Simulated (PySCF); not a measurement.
A structure optimised at PBE-D3(BJ)/def2-SVP, used in a PySCF frequency run:

```xyz
13

Al    -1.5339    -0.0375     0.0000
H     -2.3375    -0.1592     1.3869
H     -2.3375    -0.1592    -1.3869
C      0.4147     0.3499     0.0000
C      1.1394    -0.1106     1.2765
C      1.1394    -0.1106    -1.2765
H      0.4191     1.4712     0.0000
H      2.1942     0.2450     1.3005
H      1.1781    -1.2192     1.3467
H      0.6458     0.2558     2.2004
H      0.6458     0.2558    -2.2004
H      2.1942     0.2450    -1.3005
H      1.1781    -1.2192    -1.3467
```
Charge 0, spin multiplicity 1.

Question: Write its SMILES, formula and point group.

Answer: C[CH](C)[AlH2], C3H9Al, Cs

Question: What are its rotational constants (standard atomic weights)?

Answer: 7.5285, 3.9427, 2.7961 GHz
